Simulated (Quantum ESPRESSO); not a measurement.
Entries from a set of simulations; values are calculated unless marked as measured.

```
! title: E(M) of EuIn
! method: PBE; plane waves with SSSP 1.3 efficiency PBE potentials, no spin-orbit coupling (and 1 further level or step)
! program: Quantum ESPRESSO 7.5
! settings of one run: SSSP 1.3 efficiency PBE, cutoff 680.28 eV, 8×8×8 k-mesh, 25 bands, fermi-dirac occupations, smearing width 0.1 eV, collinear spin, SCF threshold 4.00e-9, starting moments 7 0 μB
! cost: 8 runs, 72 min in all on 2 MPI ranks of Arm Neoverse N1, shared host (the runs of this entry)
! notes: The run is spin-polarised, with a total moment of 7.03 μB a cell (absolute 7.04). Known weakness: open f shell state may not be lowest. The cell holds one seeded atom, so opposed orders, which may lie lower, cannot form in it. Without a U the 4f states are treated as itinerant, which they seldom are.
! moment of the free run: 7.03 μB a cell
! ΔE/ΔM² from the lowest point to 7.91 and to 6.33 μB: 223 and 205 meV/μB²
CELL_PARAMETERS angstrom
3.79456 0.00000 0.00000
0.00000 3.79456 0.00000
0.00000 0.00000 4.30074
ATOMIC_POSITIONS crystal
Eu 0.00000 0.00000 0.00000
In 0.50000 0.50000 0.50000
```

[Logs and program files are shortened in this print: banners, set-up blocks, solver, clock and traceback lines can be left out without a mark of their own.]

[Logs are printed without paths, hosts, clocks, repeated set-up lines and the standing remarks that a program may print on its own settings, such as how far it seeks lower states.]

[Hosts, paths, dates, database ids (printed as entryN), source tags and the programs' standing remarks are cut or masked in the printed files.]

[Where a cell is said to come from a database of computed structures, the database is the Materials Project.]
